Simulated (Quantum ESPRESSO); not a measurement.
# 4H-SiC(11-20), H on both faces: a series in the number of layers, part 9 of 11

Aim: how the results for 4H-SiC(11-20), H on both faces change with the number of layers.

Quantum ESPRESSO 7.5; plane-wave DFT, PBE, GBRV ultrasoft pseudopotentials.

So far. Step 10 (Band structure, 2 layers): Along this path the valence top lies at Γ and the conduction bottom at Γ. Step 11 (Relaxing the ions, 3 layers): The relaxation lowers the energy by 6 meV an atom.

**14. Relaxation with pw.x, 4 layers**

System of this step: 4H-SiC(11-20), H on both faces, 4 layers. The cell holds 48 atoms: 16 H, 16 Si and 16 C. Its edges and angles: a = 5.358 Å, b = 10.127 Å, c = 23.032 Å, α = 90.0°, β = 90.0°, γ = 90.0°. Vacuum lies along c.

File m2.relax.in:

```
&control
  prefix = 'm2.relax'
  outdir = './out'
  pseudo_dir = './pseudo'
  nstep = 80
  forc_conv_thr = 0.0006
  calculation = 'relax'
/
&system
  ibrav = 0
  nat = 48
  ntyp = 3
  ecutwfc = 40
  ecutrho = 200
  occupations = 'smearing'
  smearing = 'fd'
  degauss = 0.002
/
&electrons
  conv_thr = 1e-08
  mixing_beta = 0.4
  electron_maxstep = 120
  mixing_mode = 'plain'
/
&ions
/
ATOMIC_SPECIES
  H   1.0080  h_pbe_v1.4.uspp.F.UPF
  Si  28.0850  si_pbe_v1.uspp.F.UPF
  C   12.0110  c_pbe_v1.2.uspp.F.UPF
CELL_PARAMETERS angstrom
  5.35750969300000 0.00000000000000 0.00000000000000
  0.00000000000000 10.12656324000000 0.00000000000000
  0.00000000000000 0.00000000000000 23.03195334945025
ATOMIC_POSITIONS crystal
  H   0.870749100900 0.951530912900 0.347181699680
  H   0.462584232400 0.201530912900 0.347181699680
  H   0.795917565700 0.451530912900 0.347181699674
  H   0.204082434300 0.701530912900 0.347181699674
  H   0.901523124500 0.224428828300 0.359582023554
  H   0.234856457900 0.474428828300 0.359582023549
  H   0.765143542100 0.724428828300 0.359582023549
  H   0.431810208800 0.974428828300 0.359582023554
  Si  0.000000000000 0.000000000000 0.399263059949
  Si  0.333333333300 0.250000000000 0.399263059949
  Si  0.666666666700 0.500000000000 0.399263059949
  Si  0.333333333300 0.750000000000 0.399263059949
  C   0.000000000000 0.187500000000 0.399263059949
  C   0.333333333300 0.437500000000 0.399263059949
  C   0.666666666700 0.687500000000 0.399263059949
  C   0.333333333300 0.937500000000 0.399263059949
  Si  0.500000000000 0.000000000000 0.466421019981
  Si  0.833333333300 0.250000000000 0.466421019981
  Si  0.166666666700 0.500000000000 0.466421019981
  Si  0.833333333300 0.750000000000 0.466421019981
  C   0.500000000000 0.187500000000 0.466421019981
  C   0.833333333300 0.437500000000 0.466421019981
  C   0.166666666700 0.687500000000 0.466421019981
  C   0.833333333300 0.937500000000 0.466421019981
  Si  0.000000000000 0.000000000000 0.533578980013
  Si  0.333333333300 0.250000000000 0.533578980013
  Si  0.666666666700 0.500000000000 0.533578980013
  Si  0.333333333300 0.750000000000 0.533578980013
  C   0.000000000000 0.187500000000 0.533578980013
  C   0.333333333300 0.437500000000 0.533578980013
  C   0.666666666700 0.687500000000 0.533578980013
  C   0.333333333300 0.937500000000 0.533578980013
  Si  0.500000000000 0.000000000000 0.600736940044
  Si  0.833333333300 0.250000000000 0.600736940044
  Si  0.166666666700 0.500000000000 0.600736940044
  Si  0.833333333300 0.750000000000 0.600736940044
  C   0.500000000000 0.187500000000 0.600736940044
  C   0.833333333300 0.437500000000 0.600736940044
  C   0.166666666700 0.687500000000 0.600736940044
  C   0.833333333300 0.937500000000 0.600736940044
  H   0.401523124500 0.224428828300 0.640417976439
  H   0.734856457900 0.474428828300 0.640417976444
  H   0.265143542100 0.724428828300 0.640417976444
  H   0.931810208800 0.974428828300 0.640417976439
  H   0.370749100900 0.951530912900 0.652818300313
  H   0.962584232400 0.201530912900 0.652818300313
  H   0.295917565700 0.451530912900 0.652818300320
  H   0.704082434300 0.701530912900 0.652818300320
K_POINTS automatic
  4 2 1 0 0 0
```

Started as:

```
$ OMP_NUM_THREADS=1 mpirun -n 4 pw.x -nk 1 -in m2.relax.in > m2.relax.out
```

The program printed:

```text
[banner, memory and clock lines left out]
Program PWSCF v.7.5 starts
[...]
Message from routine setup:
[...]
number of electrons       =       144.00
     number of Kohn-Sham states=           86
     kinetic-energy cutoff     =      40.0000  Ry
     charge density cutoff     =     200.0000  Ry
[...]
number of k points=     6  Fermi-Dirac smearing, width (Ry)=  0.0020
[...]
Dense  grid:   402645 G-vectors     FFT dimensions: (  48,  90, 200)
[...]
negative rho (up, down):  3.969E-03 0.000E+00
     Starting wfcs are  144 randomized atomic wfcs
[...]
negative rho (up, down):  3.445E-03 0.000E+00
[...]
estimated scf accuracy    <       8.04673636 Ry
[...]
negative rho (up, down):  3.844E-03 0.000E+00
[...]
estimated scf accuracy    <       0.51219899 Ry
[...]
negative rho (up, down):  4.363E-03 0.000E+00
[...]
estimated scf accuracy    <       0.13461447 Ry
[...]
negative rho (up, down):  4.749E-03 0.000E+00
[...]
estimated scf accuracy    <       0.01628724 Ry
[...]
negative rho (up, down):  4.876E-03 0.000E+00
[...]
estimated scf accuracy    <       0.00195352 Ry
[...]
negative rho (up, down):  4.949E-03 0.000E+00
[...]
estimated scf accuracy    <       0.00056148 Ry
[...]
negative rho (up, down):  4.994E-03 0.000E+00
[...]
estimated scf accuracy    <       0.00009317 Ry
[...]
negative rho (up, down):  5.020E-03 0.000E+00
[...]
estimated scf accuracy    <       0.00000545 Ry
[...]
negative rho (up, down):  5.035E-03 0.000E+00
[...]
estimated scf accuracy    <       0.00000290 Ry
[...]
negative rho (up, down):  5.045E-03 0.000E+00
[...]
estimated scf accuracy    <       0.00000007 Ry
[...]
negative rho (up, down):  5.050E-03 0.000E+00
[...]
estimated scf accuracy    <       0.00000003 Ry
[...]
negative rho (up, down):  5.058E-03 0.000E+00
[...]
the Fermi energy is    -0.4581 ev
!    total energy              =    -356.54588409 Ry
     estimated scf accuracy    <          1.6E-09 Ry
     smearing contrib. (-TS)   =      -0.00000000 Ry
     internal energy E=F+TS    =    -356.54588409 Ry
[...]
one-electron contribution =   -4639.79037870 Ry
     hartree contribution      =    2356.82015319 Ry
     xc contribution           =    -140.43255264 Ry
     ewald contribution        =    2066.85689407 Ry
     convergence has been achieved in  12 iterations
     negative rho (up, down):  5.058E-03 0.000E+00
[...]
Total force =     0.126375     Total SCF correction =     0.000089
[...]
negative rho (up, down):  5.094E-03 0.000E+00
[...]
negative rho (up, down):  5.056E-03 0.000E+00
[...]
estimated scf accuracy    <       0.00184235 Ry
[...]
negative rho (up, down):  5.043E-03 0.000E+00
[...]
estimated scf accuracy    <       0.00038341 Ry
[...]
negative rho (up, down):  5.033E-03 0.000E+00
[...]
estimated scf accuracy    <       0.00008975 Ry
[...]
negative rho (up, down):  5.030E-03 0.000E+00
[...]
estimated scf accuracy    <       0.00001158 Ry
[...]
negative rho (up, down):  5.030E-03 0.000E+00
[...]
estimated scf accuracy    <       0.00000115 Ry
[...]
negative rho (up, down):  5.030E-03 0.000E+00
[...]
estimated scf accuracy    <       0.00000020 Ry
[...]
negative rho (up, down):  5.030E-03 0.000E+00
[...]
estimated scf accuracy    <       0.00000004 Ry
[...]
negative rho (up, down):  5.030E-03 0.000E+00
[...]
the Fermi energy is    -0.4809 ev
!    total energy              =    -356.55555116 Ry
     estimated scf accuracy    <          1.4E-09 Ry
     smearing contrib. (-TS)   =      -0.00000000 Ry
     internal energy E=F+TS    =    -356.55555116 Ry
[...]
one-electron contribution =   -4643.33316834 Ry
     hartree contribution      =    2358.30048206 Ry
     xc contribution           =    -140.44895265 Ry
     ewald contribution        =    2068.92608777 Ry
     convergence has been achieved in   8 iterations
     negative rho (up, down):  5.030E-03 0.000E+00
[...]
Total force =     0.045912     Total SCF correction =     0.000074
[...]
negative rho (up, down):  5.052E-03 0.000E+00
[...]
negative rho (up, down):  5.033E-03 0.000E+00
[...]
estimated scf accuracy    <       0.00061329 Ry
[...]
negative rho (up, down):  5.024E-03 0.000E+00
[...]
estimated scf accuracy    <       0.00008480 Ry
[...]
negative rho (up, down):  5.020E-03 0.000E+00
[...]
estimated scf accuracy    <       0.00001790 Ry
[...]
negative rho (up, down):  5.018E-03 0.000E+00
[...]
estimated scf accuracy    <       0.00000322 Ry
[...]
negative rho (up, down):  5.018E-03 0.000E+00
[...]
estimated scf accuracy    <       0.00000048 Ry
[...]
negative rho (up, down):  5.018E-03 0.000E+00
[...]
estimated scf accuracy    <       0.00000015 Ry
[...]
negative rho (up, down):  5.018E-03 0.000E+00
[...]
estimated scf accuracy    <          4.4E-09 Ry
[...]
negative rho (up, down):  5.018E-03 0.000E+00
[...]
estimated scf accuracy    <          5.0E-09 Ry
[...]
negative rho (up, down):  5.018E-03 0.000E+00
[...]
the Fermi energy is    -0.4827 ev
!    total energy              =    -356.55778539 Ry
     estimated scf accuracy    <          6.2E-10 Ry
     smearing contrib. (-TS)   =      -0.00000000 Ry
     internal energy E=F+TS    =    -356.55778539 Ry
[...]
one-electron contribution =   -4646.57798083 Ry
     hartree contribution      =    2359.90901312 Ry
     xc contribution           =    -140.46900641 Ry
     ewald contribution        =    2070.58018873 Ry
     convergence has been achieved in   9 iterations
     negative rho (up, down):  5.018E-03 0.000E+00
[...]
Total force =     0.031937     Total SCF correction =     0.000044
[...]
negative rho (up, down):  5.046E-03 0.000E+00
[...]
negative rho (up, down):  5.025E-03 0.000E+00
[...]
estimated scf accuracy    <       0.00079534 Ry
[...]
negative rho (up, down):  5.014E-03 0.000E+00
[...]
estimated scf accuracy    <       0.00009683 Ry
[...]
negative rho (up, down):  5.010E-03 0.000E+00
[...]
estimated scf accuracy    <       0.00002220 Ry
[...]
negative rho (up, down):  5.008E-03 0.000E+00
[...]
estimated scf accuracy    <       0.00000397 Ry
[...]
negative rho (up, down):  5.008E-03 0.000E+00
[...]
estimated scf accuracy    <       0.00000046 Ry
[...]
negative rho (up, down):  5.008E-03 0.000E+00
[...]
estimated scf accuracy    <       0.00000012 Ry
[...]
negative rho (up, down):  5.008E-03 0.000E+00
[...]
estimated scf accuracy    <          6.9E-09 Ry
[...]
negative rho (up, down):  5.008E-03 0.000E+00
[...]
estimated scf accuracy    <          3.7E-09 Ry
[...]
negative rho (up, down):  5.008E-03 0.000E+00
[...]
estimated scf accuracy    <          1.1E-09 Ry
[...]
negative rho (up, down):  5.008E-03 0.000E+00
[...]
the Fermi energy is    -0.4806 ev
!    total energy              =    -356.55945787 Ry
     estimated scf accuracy    <          1.5E-11 Ry
     smearing contrib. (-TS)   =      -0.00000000 Ry
     internal energy E=F+TS    =    -356.55945787 Ry
[...]
one-electron contribution =   -4650.91937004 Ry
     hartree contribution      =    2362.09862429 Ry
     xc contribution           =    -140.51057104 Ry
     ewald contribution        =    2072.77185892 Ry
     convergence has been achieved in  10 iterations
     negative rho (up, down):  5.008E-03 0.000E+00
[...]
Total force =     0.029662     Total SCF correction =     0.000007
[...]
negative rho (up, down):  5.046E-03 0.000E+00
[...]
negative rho (up, down):  5.019E-03 0.000E+00
[...]
estimated scf accuracy    <       0.00088920 Ry
[...]
negative rho (up, down):  5.007E-03 0.000E+00
[...]
estimated scf accuracy    <       0.00012252 Ry
[...]
negative rho (up, down):  5.003E-03 0.000E+00
[...]
estimated scf accuracy    <       0.00002787 Ry
[...]
negative rho (up, down):  5.001E-03 0.000E+00
[...]
estimated scf accuracy    <       0.00000399 Ry
[...]
negative rho (up, down):  5.001E-03 0.000E+00
[...]
estimated scf accuracy    <       0.00000050 Ry
[...]
negative rho (up, down):  5.001E-03 0.000E+00
[...]
estimated scf accuracy    <       0.00000004 Ry
[...]
negative rho (up, down):  5.001E-03 0.000E+00
[...]
estimated scf accuracy    <          3.5E-09 Ry
[...]
negative rho (up, down):  5.001E-03 0.000E+00
[...]
the Fermi energy is    -0.4781 ev
!    total energy              =    -356.56077120 Ry
     estimated scf accuracy    <          5.2E-10 Ry
     smearing contrib. (-TS)   =      -0.00000000 Ry
     internal energy E=F+TS    =    -356.56077120 Ry
[...]
one-electron contribution =   -4656.78081274 Ry
     hartree contribution      =    2365.06401969 Ry
     xc contribution           =    -140.55436844 Ry
     ewald contribution        =    2075.71039028 Ry
     convergence has been achieved in   8 iterations
     negative rho (up, down):  5.001E-03 0.000E+00
[...]
Total force =     0.024386     Total SCF correction =     0.000015
[...]
negative rho (up, down):  5.020E-03 0.000E+00
[...]
negative rho (up, down):  5.007E-03 0.000E+00
[...]
estimated scf accuracy    <       0.00036817 Ry
[...]
negative rho (up, down):  5.001E-03 0.000E+00
[...]
estimated scf accuracy    <       0.00006068 Ry
[...]
negative rho (up, down):  5.000E-03 0.000E+00
[...]
estimated scf accuracy    <       0.00001265 Ry
[...]
negative rho (up, down):  4.999E-03 0.000E+00
[...]
estimated scf accuracy    <       0.00000173 Ry
[...]
negative rho (up, down):  4.999E-03 0.000E+00
[...]
estimated scf accuracy    <       0.00000021 Ry
[...]
negative rho (up, down):  4.999E-03 0.000E+00
[...]
estimated scf accuracy    <       0.00000002 Ry
[...]
negative rho (up, down):  4.999E-03 0.000E+00
[...]
estimated scf accuracy    <          4.8E-09 Ry
[...]
negative rho (up, down):  4.999E-03 0.000E+00
[...]
negative rho (up, down):  4.995E-03 0.000E+00
[...]
estimated scf accuracy    <       0.00000235 Ry
[...]
negative rho (up, down):  4.996E-03 0.000E+00
[...]
estimated scf accuracy    <       0.00000044 Ry
[...]
negative rho (up, down):  4.997E-03 0.000E+00
[...]
estimated scf accuracy    <       0.00000005 Ry
[...]
negative rho (up, down):  4.997E-03 0.000E+00
[...]
estimated scf accuracy    <          2.7E-09 Ry
[...]
negative rho (up, down):  4.997E-03 0.000E+00
[...]
estimated scf accuracy    <          4.6E-10 Ry
[...]
negative rho (up, down):  4.998E-03 0.000E+00
[...]
the Fermi energy is    -0.4825 ev
!    total energy              =    -356.56213554 Ry
     estimated scf accuracy    <          3.8E-11 Ry
     smearing contrib. (-TS)   =      -0.00000000 Ry
     internal energy E=F+TS    =    -356.56213554 Ry
[...]
one-electron contribution =   -4667.72186637 Ry
     hartree contribution      =    2370.53299624 Ry
     xc contribution           =    -140.62073687 Ry
     ewald contribution        =    2081.24747146 Ry
     convergence has been achieved in   8 iterations
     negative rho (up, down):  4.998E-03 0.000E+00
[...]
Total force =     0.012924     Total SCF correction =     0.000011
[...]
negative rho (up, down):  4.992E-03 0.000E+00
[...]
negative rho (up, down):  4.992E-03 0.000E+00
[...]
estimated scf accuracy    <       0.00016169 Ry
[...]
negative rho (up, down):  4.991E-03 0.000E+00
[...]
estimated scf accuracy    <       0.00003319 Ry
[...]
negative rho (up, down):  4.992E-03 0.000E+00
[...]
estimated scf accuracy    <       0.00000250 Ry
[...]
negative rho (up, down):  4.993E-03 0.000E+00
[...]
estimated scf accuracy    <       0.00000056 Ry
[...]
negative rho (up, down):  4.994E-03 0.000E+00
[...]
estimated scf accuracy    <       0.00000007 Ry
[...]
negative rho (up, down):  4.994E-03 0.000E+00
[...]
estimated scf accuracy    <          7.0E-09 Ry
[...]
negative rho (up, down):  4.995E-03 0.000E+00
[...]
estimated scf accuracy    <          9.1E-10 Ry
[...]
negative rho (up, down):  4.995E-03 0.000E+00
[...]
```

Run time: 65 min. Hardware: 4 MPI ranks of Arm Neoverse N1, shared host; peak memory 2.3 GiB; 4.3 h of CPU time.

Step by step:

| step | energy less that of the first step (eV) | largest force (eV/Å) |
| --- | --- | --- |
| 1 | 0.0000 | 0.8908 |
| 2 | -0.1315 | 0.3044 |
| 3 | -0.1619 | 0.2165 |
| 4 | -0.1847 | 0.1787 |
| 5 | -0.2025 | 0.1591 |
| 6 | -0.2121 | 0.0897 |
| 7 | -0.2170 | 0.0789 |
| 8 | -0.2211 | 0.0774 |
| 9 | -0.2247 | 0.0797 |
| 10 | -0.2270 | 0.0549 |
| 11 | -0.2283 | 0.0332 |
| 12 | -0.2289 | 0.0297 |
| 13 | -0.2293 | 0.0200 |

The atoms that moved most (Å):

| atom | dx | dy | dz | length |
| --- | --- | --- | --- | --- |
| H42 | 0.034 | -0.041 | -0.042 | 0.068 |
| H6 | 0.034 | -0.041 | 0.042 | 0.068 |
| H44 | -0.034 | -0.041 | -0.042 | 0.068 |
| H8 | -0.034 | -0.041 | 0.042 | 0.068 |
| C40 | -0.024 | -0.020 | -0.041 | 0.052 |
| C16 | -0.024 | -0.020 | 0.041 | 0.052 |
| C14 | 0.024 | -0.020 | 0.041 | 0.052 |
| C38 | 0.024 | -0.020 | -0.041 | 0.052 |

The relaxation lowers the energy by 5 meV an atom.

Numbers from this step:

- free energy: -4851.2832 eV
- Fermi energy: -0.488 eV

(Part 9 of 11 ends here.)

[Logs are printed without paths, hosts, clocks, repeated set-up lines and the standing remarks that a program may print on its own settings, such as how far it seeks lower states.]

[Hosts, paths, dates, database ids (printed as entryN), source tags and the programs' standing remarks are cut or masked in the printed files.]

[Maps of the electrostatic potential energy from the unnamed code leave out the sawtooth potential of an applied field or a dipole correction, so their vacuum need not be flat; planar profiles and work functions include it.]
